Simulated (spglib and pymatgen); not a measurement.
Space group Immm (No. 71); a = 9.315 Å, b = 9.571 Å, c = 10.004 Å, α = 90.00°, β = 90.00°, γ = 90.00°

```tsv
atom	site	symmetry	x	y	z
Tb	8l	m..	0.0000	0.3034	0.2661
Tb	8m	.m.	0.1922	0.0000	0.3222
Tb	8n	..m	0.2137	0.1824	0.0000
Ga	2b	mmm	0.5000	0.0000	0.0000
Ga	2d	mmm	0.0000	0.5000	0.0000
Ni	4h	m2m	0.0000	0.1438	0.5000
Ni	4i	mm2	0.0000	0.0000	0.1209
```

Task: Generate every atomic position in the conventional cell.

Result: 36 atoms, in fractional coordinates:

| atom | x | y | z |
|---|---|---|---|
| Tb | 0.0000 | 0.3034 | 0.2661 |
| Tb | 0.0000 | 0.3034 | 0.7339 |
| Tb | 0.0000 | 0.6966 | 0.2661 |
| Tb | 0.0000 | 0.6966 | 0.7339 |
| Tb | 0.5000 | 0.1966 | 0.2339 |
| Tb | 0.5000 | 0.1966 | 0.7661 |
| Tb | 0.5000 | 0.8034 | 0.2339 |
| Tb | 0.5000 | 0.8034 | 0.7661 |
| Tb | 0.1922 | 0.0000 | 0.3222 |
| Tb | 0.1922 | 0.0000 | 0.6778 |
| Tb | 0.3078 | 0.5000 | 0.1778 |
| Tb | 0.3078 | 0.5000 | 0.8222 |
| Tb | 0.6922 | 0.5000 | 0.1778 |
| Tb | 0.6922 | 0.5000 | 0.8222 |
| Tb | 0.8078 | 0.0000 | 0.3222 |
| Tb | 0.8078 | 0.0000 | 0.6778 |
| Tb | 0.2137 | 0.1824 | 0.0000 |
| Tb | 0.2137 | 0.8176 | 0.0000 |
| Tb | 0.2863 | 0.3176 | 0.5000 |
| Tb | 0.2863 | 0.6824 | 0.5000 |
| Tb | 0.7137 | 0.3176 | 0.5000 |
| Tb | 0.7137 | 0.6824 | 0.5000 |
| Tb | 0.7863 | 0.1824 | 0.0000 |
| Tb | 0.7863 | 0.8176 | 0.0000 |
| Ga | 0.0000 | 0.5000 | 0.5000 |
| Ga | 0.5000 | 0.0000 | 0.0000 |
| Ga | 0.0000 | 0.5000 | 0.0000 |
| Ga | 0.5000 | 0.0000 | 0.5000 |
| Ni | 0.0000 | 0.1438 | 0.5000 |
| Ni | 0.0000 | 0.8562 | 0.5000 |
| Ni | 0.5000 | 0.3562 | 0.0000 |
| Ni | 0.5000 | 0.6438 | 0.0000 |
| Ni | 0.0000 | 0.0000 | 0.1209 |
| Ni | 0.0000 | 0.0000 | 0.8791 |
| Ni | 0.5000 | 0.5000 | 0.3791 |
| Ni | 0.5000 | 0.5000 | 0.6209 |

Structure: Materials Project mp-1188114, relaxed with DFT. Worked out with spglib and pymatgen to 0.01 Å.
